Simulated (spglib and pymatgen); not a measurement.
Space group P4/nmm, origin choice 1 (No. 129); a = b = 4.267 Å, c = 10.054 Å, α = β = γ = 90.00°

| atom | site | symmetry | x | y | z |
|---|---|---|---|---|---|
| Nd | 2c | 4mm | 0.0000 | 0.5000 | 0.2557 |
| Ge | 2b | -4m2 | 0.5000 | 0.5000 | 0.5000 |
| Ge | 2c | 4mm | 0.5000 | 0.0000 | 0.1310 |
| Ir | 2a | -4m2 | 0.0000 | 0.0000 | 0.0000 |
| Ir | 2c | 4mm | 0.5000 | 0.0000 | 0.3732 |

Problem. Generate every atomic position in the conventional cell.

Solution. 10 atoms, in fractional coordinates:

```json
[
 {"atom": "Nd", "x": "0.0000", "y": "0.5000", "z": "0.2557"},
 {"atom": "Nd", "x": "0.5000", "y": "0.0000", "z": "0.7443"},
 {"atom": "Ge", "x": "0.0000", "y": "0.0000", "z": "0.5000"},
 {"atom": "Ge", "x": "0.5000", "y": "0.5000", "z": "0.5000"},
 {"atom": "Ge", "x": "0.0000", "y": "0.5000", "z": "0.8690"},
 {"atom": "Ge", "x": "0.5000", "y": "0.0000", "z": "0.1310"},
 {"atom": "Ir", "x": "0.0000", "y": "0.0000", "z": "0.0000"},
 {"atom": "Ir", "x": "0.5000", "y": "0.5000", "z": "0.0000"},
 {"atom": "Ir", "x": "0.0000", "y": "0.5000", "z": "0.6268"},
 {"atom": "Ir", "x": "0.5000", "y": "0.0000", "z": "0.3732"}
]
```

The structure is the DFT-relaxed one (GGA, GGA+U or r2SCAN) of Materials Project entry mp-1080558. Analysis: spglib and pymatgen, 0.01 Å.
